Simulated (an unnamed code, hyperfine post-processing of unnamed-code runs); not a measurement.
# A contact shift by hand: 7Li in Li4V2SiGeO10

A spin-polarised calculation (DFT, r2SCAN, plane-wave PAW, default files (PAW set soft_2), collinear spin, scalar-relativistic; the unnamed code) with all V moments parallel (S = 0.5 each) puts a spin density ρ↑ − ρ↓ of 0.01381 e/Å³, counted along the moments, at one Li nucleus (4 V through links of 93° (4) and 115° (2)). Take g = 2, spin-only moments and Θ = 0 K (a pure Curie law); γ/2π of 7Li is 16.5483 MHz/T.

**Task.** Find the contact field, the hyperfine constant and the contact shift at 340 K and 290 K, supposing that the crystal is a paramagnet with these local moments at both.

1. A spin density ρ_s carries a moment density μB ρ_s, and the contact field is B_c = (2μ₀/3) μB ρ_s. For 1 e/Å³ that is 7.769 T, so B_c = 0.1073 T.

2. With H = A S·I summed over the ions, A = γB_c/(2πS) = 16.5483 × 0.1073 / 0.5 = 3.55 MHz.

3. In a field B0 the paramagnet reaches only a fraction of saturation, M/M_sat = g μB (S + 1) B0 / [3 k_B (T − Θ)]. At 340 K this is 1.9756e-03 per tesla, or 0.464 % at 2.35 T.

4. The shift is that fraction of B_c over B0, so B0 drops out: δ = 0.1073 × 1.9756e-03 × 10⁶ = 212 ppm at 340 K.

5. At 290 K it scales by (340 − Θ)/(290 − Θ) = 1.172, to 249 ppm.

6. The sign says that the spin at the nucleus is parallel to the V moments, as where half-filled orbitals delocalise onto the site. Over this level and the 2 others of the session's ladder with the same moment and an open gap (any hybrids aside), the field runs from 0.107 to 0.134 T. Orbital and pseudocontact parts are not included.

Measured cost of this study's runs, whether or not they are used above (unnamed code, Li4V2SiGeO10, 18 atoms), all on 8 threads of Arm Neoverse V1, shared host:

| run | level | k-mesh | cutoff | runs | wall time |
| --- | --- | --- | --- | --- | --- |
| relaxation of atoms and fields at the nuclei | r2SCAN, spin-polarised | 3×3×5 | 500 eV | 1 | 44 s |
| SCF and fields at the nuclei | r2SCAN, spin-polarised | 4×4×5 | 500 eV | 2 | 31 to 41 s each |
| SCF and fields at the nuclei | PBEsol, spin-polarised | 4×4×5 | 420 eV | 1 | 14 s |
| SCF and fields at the nuclei | PBEsol+U, spin-polarised | 4×4×5 | 420 eV | 1 | 17 s |
| SCF and fields at the nuclei (altered settings) | r2SCAN, spin-polarised | 4×4×5 | 500 eV | 1 | 40 s |

[Hosts, paths, dates, database ids (printed as entryN), source tags and the programs' standing remarks are cut or masked in the printed files.]
